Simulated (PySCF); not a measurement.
Gas-phase reaction: 3 AgH + 3 Cl2 = Ag3Cl3 + 3 HCl

Computed with PySCF (xtb for GFN2) and rigid-rotor harmonic-oscillator thermochemistry at 1 bar. † marks an energy on the PBE0/def2-TZVP geometry and frequencies; other levels use their own. All species are closed-shell singlets. Ag: scalar-relativistic def2 core potential, no spin-orbit coupling.

```json
[
 {"level": "BLYP/def2-TZVP†", "ΔH°(298 K), kJ": "-1047"},
 {"level": "GFN2-xTB", "ΔH°(298 K), kJ": "-602"},
 {"level": "M06-2X/def2-TZVP†", "ΔH°(298 K), kJ": "(withheld)"},
 {"level": "PBE/def2-TZVP†", "ΔH°(298 K), kJ": "-1113"},
 {"level": "PBE0/def2-TZVP", "ΔH°(298 K), kJ": "(withheld)"}
]
```

Task: Some entries are withheld; supply them.

Result: 
- M06-2X/def2-TZVP†, ΔH°(298 K), kJ: -1265
- PBE0/def2-TZVP, ΔH°(298 K), kJ: -1191
